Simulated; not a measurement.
Job for the program: R-PBE/def2-TZVPPD on CH3Cl (SMILES CCl) with ghost functions. Files ending in .json are basis or fitting sets from the Basis Set Exchange.

Input for the program:
```yaml
crystal:
  periodic: [false, false, false]
  atoms:
    - {symbol: C, position_ang: [-0.53613394, -0.74342563, 3.83314807]}
    - {symbol: Cl, position_ang: [-0.53320458, 0.99395883, 3.37559184]}
    - {symbol: H, position_ang: [-0.54066501, -1.32820255, 2.91836115]}
    - {symbol: H, position_ang: [0.35818751, -0.94166853, 4.41577112]}
    - {symbol: H, position_ang: [-1.42764623, -0.93715070, 4.42159179]}
basis:
  gaussian:
    orbitals: def2-TZVPPD.json
    ghost_atoms:
      - {symbol: P, position_ang: [-0.56684212, -0.29835991, 0.01333180]}
      - {symbol: H, position_ang: [-0.58361904, -0.45658867, -1.39713264]}
      - {symbol: H, position_ang: [-1.60489288, 0.66495998, 0.01556247]}
      - {symbol: H, position_ang: [0.46467705, 0.67164931, -0.00980295]}
hamiltonian:
  xc: {name: PBE}
scf: {lower_state_search: off}
```

The head of its log:

```
Functional definition: PBE
[...]
these checks for a lower state are left out or cut short: stability, starts, cluster_reference, orbital_swaps, neighbouring_geometries, increment
integrals: 0.15 GiB planned
1142 factors; their error is unknown
mean field: 1.03 GiB planned
mean field evaluation 1: about -13596.8553 eV, gradient 5.1e1 eV
mean field evaluation 2: about -13587.1891 eV, gradient 7.5e1 eV
```

Q: What total energy does the run end on?

A: -499.8923 hartree.
